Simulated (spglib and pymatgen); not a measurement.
Simulated powder pattern, Cu Kα, λ = 1.54184 Å (kinematic, ideal powder, no thermal factors, no anomalous dispersion; the 14 strongest lines at most, above 1 %, up to 2θ = 90°):

```
2θ (°)  I/Imax (%)
------  ----------
24.83          9.6
32.60           22
32.66           13
32.97          100
36.03           11
36.92           18
42.26           12
43.15           18
43.47           24
44.02           23
55.84          9.4
62.91           12
63.59           15
73.11          9.6
```

### Question
To which candidate does the pattern belong?
A) Nd(CuGe)2, I4/mmm (No. 139), a = b = 4.1374 Å, c = 10.1656 Å, α = β = γ = 90.00°
B) Nd2CdCu2, Cmmm (No. 65), a = 4.2568 Å, b = 14.4736 Å, c = 3.7256 Å, α = β = γ = 90.00°
C) Nd2CuGe6, Amm2 (No. 38), a = 4.1639 Å, b = 4.1137 Å, c = 21.9320 Å, α = β = γ = 90.00°
D) Nd(AlGe)2, P-3m1 (No. 164), a = b = 4.2544 Å, c = 6.9108 Å, α = β = 90.00°, γ = 120.00°

### Answer
C, Nd2CuGe6, Amm2 (No. 38), a = 4.1639 Å, b = 4.1137 Å, c = 21.9320 Å, α = β = γ = 90.00°

Other candidates: Nd(CuGe)2, DFT-relaxed, Materials Project mp-3177; Nd(AlGe)2, DFT-relaxed, Materials Project mp-10581; Nd2CdCu2, DFT-relaxed, Materials Project mp-1069287.

The structure is the DFT-relaxed one (GGA, GGA+U or r2SCAN) of Materials Project entry mp-1092251. (spglib and pymatgen; tolerance 0.01 Å.)
